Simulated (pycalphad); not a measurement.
Source of the numbers: pycalphad with the COST 507 light-alloy database (1999); pressure 1 atm. These are 1990s assessments: newer ones move some temperatures and phases. Phase fractions are per mole of atoms.

Q: Give the equilibrium state of Mn-0.25Al (at.%) at 975 K.

A: 
```
T = 975.00 K, P = 101325 Pa, N = 1 mol of atoms
G = -45901 J/mol, H = 23436 J/mol, S = 71.11 J/(mol K)  (SER reference)
chemical potentials (J/mol): Mn -45646, Al -147610
phase             fraction      x(Mn)      x(Al)
CUB_A13             0.8062     0.9972     0.0028
CBCC_A12            0.1938     0.9986     0.0014
```

CBCC_A12 is α-Mn; CUB_A13 is β-Mn.
